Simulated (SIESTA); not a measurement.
Worked example: self-consistent single point of Mg (P-3m1, 2 atoms in the cell) in SIESTA.

Method: LDA PW92, numerical atomic orbitals DZP, PseudoDojo LDA standard norm-conserving potentials (rewritten from UPF to PSML) in SIESTA 5.4.2.

The change in words: lattice scaled by 0.98; kgrid.MonkhorstPack: 12 12 7 → 23 23 13; ElectronicTemperature: 0.1 eV → 0.05 eV. Reference geometry:
```yaml
crystal:
  lattice:
    - [1.60018, -2.77160, 0.00000]
    - [1.60018, 2.77160, 0.00000]
    - [0.00000, 0.00000, 5.19437]
  atoms:
    - { symbol: Mg, position: [0.33333, 0.66667, 0.25963] }
    - { symbol: Mg, position: [0.66667, 0.33333, 0.75000] }
```

Reference input (self-consistent single point, DFT, LDA PW92, numerical atomic orbitals DZP, PseudoDojo LDA standard norm-conserving potentials (rewritten from UPF to PSML)): XC.functional = LDA; XC.authors = PW92; potentials = PseudoDojo LDA standard; PAO.BasisSize = DZP; PAO.EnergyShift = 0.005 Ry; MeshCutoff = 350 Ry; kgrid.MonkhorstPack = 12 12 7; OccupationFunction = FD; ElectronicTemperature = 0.1 eV; MaxSCFIterations = 150; SCF.Mixer.Method = Broyden; SCF.Mixer.Weight = 0.2. This run's input differs from it in these lines:

```diff
@@ -11,5 +11,5 @@
 %block LatticeVectors
-     3.023911399   -5.237568706    0.000000000
-     3.023911399    5.237568706    0.000000000
-     0.000000000    0.000000000    9.815936690
+     2.963432604   -5.132817408    0.000000000
+     2.963432604    5.132817408    0.000000000
+     0.000000000    0.000000000    9.619618712
 %endblock LatticeVectors
@@ -17,4 +17,4 @@
 %block AtomicCoordinatesAndAtomicSpecies
-     1.600185000    0.923869181    1.348593506  1
-     1.600185000   -0.923869181    3.895777500  1
+     1.568181000    0.905391811    1.321621739  1
+     1.568181000   -0.905391811    3.817862250  1
 %endblock AtomicCoordinatesAndAtomicSpecies
@@ -27,8 +27,8 @@
 %block kgrid.MonkhorstPack
-   12   0   0  0.0
-    0  12   0  0.0
-    0   0   7  0.0
+   23   0   0  0.0
+    0  23   0  0.0
+    0   0  13  0.0
 %endblock kgrid.MonkhorstPack
 OccupationFunction           FD
-ElectronicTemperature        0.1 eV
+ElectronicTemperature        0.05 eV
```

Output (repeated stretches shortened):

```
        iscf     Eharris(eV)        E_KS(eV)     FreeEng(eV)     dDmax    Ef(eV) dHmax(eV)
   scf:    1    -3218.035361    -3224.761827    -3224.768557  0.964094 -3.300991  2.779582
   scf:    2    -3224.794230    -3224.778163    -3224.784942  0.017781 -3.323297  2.149707
   scf:    3    -3224.822119    -3224.801552    -3224.808440  0.055214 -3.399176  0.025140
   scf:    4    -3224.801584    -3224.801569    -3224.808459  0.001071 -3.400576  0.006288
   scf:    5    -3224.801581    -3224.801577    -3224.808467  0.001061 -3.401389  0.002700
   scf:    6    -3224.801578    -3224.801578    -3224.808468  0.000130 -3.401716  0.001899
   scf:    7    -3224.801578    -3224.801578    -3224.808468  0.000083 -3.401953  0.001431
   scf:    8    -3224.801578    -3224.801578    -3224.808468  0.000065 -3.402138  0.001074
   scf:    9    -3224.801578    -3224.801578    -3224.808468  0.000050 -3.402282  0.000800
SCF Convergence by DM+H criterion
max |DM_out - DM_in|         :     0.0000499759
max |H_out - H_in|      (eV) :     0.0007997630
SCF cycle converged after 9 iterations

Using DM_out to compute the final energy and forces

siesta: E_KS(eV) =            -3224.8016

siesta: E_KS - E_eggbox =     -3224.8016

siesta: Atomic forces (eV/Ang):
     1    0.000000   -0.000004   -0.214790
     2    0.000000    0.000003    0.214759
   Tot    0.000000   -0.000001   -0.000031
   Max    0.214790
   Res    0.124000    sqrt( Sum f_i^2 / 3N )
   Max    0.214790    constrained

Stress tensor Voigt[x,y,z,yz,xz,xy] (kbar):      -34.63      -34.63      -38.78        0.00       -0.00       -0.00
(Free)E + p*V (eV/cell)    -3223.8337
Target enthalpy (eV/cell)    -3224.8085

siesta: Program's energy decomposition (eV):
siesta: FreeEng =     -3224.808468

   [... lines left out ...]
siesta: Cell volume =         43.365277 Ang**3
siesta:          36.01333055         29.41079406  kBar
   [... lines left out ...]
               3px
   1 10.000   1.995   1.558  -0.495   2.018   2.016   2.018   0.306   0.277
              0.306
   2 10.000   1.995   1.558  -0.495   2.018   2.016   2.018   0.306   0.277
              0.306

mulliken: Qtot =       20.000

Mulliken Atomic Populations:
Atom #   charge [q] valence [e]  Species
     1    -0.000043   10.000043  Mg
     2     0.000043    9.999957  Mg
 Total    -0.000000
```

The run converged in 9 iterations. Against the reference run the free energy rises by 22.8 meV/atom, the pressure goes from 0.78 to 3.60 GPa and the largest force goes from 0.183 to 0.215 eV/Å.

The starting cell has typed, rounded lattice constants, without a prior relaxation at this level. Its lattice was rescaled by up to half a per cent. One atom was moved a little off its site on purpose. For this run, on top of that: lattice scaled by 0.98. Values carry the incompleteness of an atom-centred basis. With a pressure of about 4 GPa the cell is away from its equilibrium volume at this level.

Cost on one core of a shared machine: roughly 30 s.
